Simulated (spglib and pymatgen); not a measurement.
Consider the following.

```
Na2Se2O7
1.0
    6.94027     0.00000     0.00000
    0.96075     6.88202     0.00000
    2.94792     0.51684     6.37852
Na Se O
4 4 14
Direct
  0.26700   0.65000   0.60430
  0.73300   0.35000   0.39570
  0.73870   0.92560   0.76430
  0.26130   0.07440   0.23570
  0.75420   0.85920   0.27580
  0.24580   0.14080   0.72420
  0.20160   0.59920   0.13360
  0.79840   0.40080   0.86640
  0.63580   0.96670   0.12910
  0.36420   0.03330   0.87090
  0.63360   0.68600   0.44540
  0.36640   0.31400   0.55460
  0.83340   0.00850   0.38460
  0.16660   0.99150   0.61540
  0.25570   0.73150   0.27510
  0.74430   0.26850   0.72490
  0.10030   0.39810   0.25790
  0.89970   0.60190   0.74210
  0.36630   0.58340   0.89110
  0.63370   0.41660   0.10890
  0.98560   0.74660   0.08190
  0.01440   0.25340   0.91810
```

Determine the space group and list the independent atoms.

Triclinic, point group -1, Pearson symbol aP22; the primitive cell holds 22 atoms. Sites, in one of the equivalent choices of origin:

Space group P-1 (No. 2); a = 6.9403 Å, b = 6.9488 Å, c = 7.0458 Å, α = 82.50°, β = 65.27°, γ = 82.05°

```json
[
 {"atom": "Na", "site": "2i", "symmetry": "1", "x": "0.7330", "y": "0.3500", "z": "0.3957"},
 {"atom": "Na", "site": "2i", "symmetry": "1", "x": "0.2613", "y": "0.0744", "z": "0.2357"},
 {"atom": "Se", "site": "2i", "symmetry": "1", "x": "0.2458", "y": "0.1408", "z": "0.7242"},
 {"atom": "Se", "site": "2i", "symmetry": "1", "x": "0.2016", "y": "0.5992", "z": "0.1336"},
 {"atom": "O", "site": "2i", "symmetry": "1", "x": "0.3642", "y": "0.0333", "z": "0.8709"},
 {"atom": "O", "site": "2i", "symmetry": "1", "x": "0.3664", "y": "0.3140", "z": "0.5546"},
 {"atom": "O", "site": "2i", "symmetry": "1", "x": "0.8334", "y": "0.0085", "z": "0.3846"},
 {"atom": "O", "site": "2i", "symmetry": "1", "x": "0.2557", "y": "0.7315", "z": "0.2751"},
 {"atom": "O", "site": "2i", "symmetry": "1", "x": "0.1003", "y": "0.3981", "z": "0.2579"},
 {"atom": "O", "site": "2i", "symmetry": "1", "x": "0.6337", "y": "0.4166", "z": "0.1089"},
 {"atom": "O", "site": "2i", "symmetry": "1", "x": "0.0144", "y": "0.2534", "z": "0.9181"}
]
```

The structure is the DFT-relaxed one (GGA, GGA+U or r2SCAN) of Materials Project entry mp-1190423. (spglib and pymatgen; tolerance 0.01 Å.)
